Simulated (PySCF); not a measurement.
Gas-phase reaction: GaH + 3 F ⇌ GaF₃ + H

Method: PySCF energies (xtb for GFN2) plus ideal-gas RRHO corrections (1 bar). † marks an energy on the PBE0/def2-TZVP geometry and frequencies; other levels use their own. Open shells (unrestricted): F (multiplicity 2), H (multiplicity 2); the rest are closed-shell singlets. GFN2 has no spin-polarisation term. Spin-orbit splitting is ignored; it lowers the true energy and changes the entropy of F. Ga: all electrons, no relativistic terms. GaH: computed as isolated molecules; such fragments, hydroxides, amides, oligomers or adducts are transient or little studied in the gas.

```csv
level,"ΔH°(298 K), kJ"
BLYP/def2-TZVP†,___
GFN2-xTB,-1028
PBE/def2-SVP,___
PBE/def2-TZVP†,___
PBE0/def2-SVP†,-1094
PBE0/def2-TZVP,-1090
ωB97X-V/def2-TZVP†,-1120
```

Task: Fill in the missing entries.

Result: 
- BLYP/def2-TZVP†, ΔH°(298 K), kJ: -1096
- PBE/def2-SVP, ΔH°(298 K), kJ: -1172
- PBE/def2-TZVP†, ΔH°(298 K), kJ: -1153
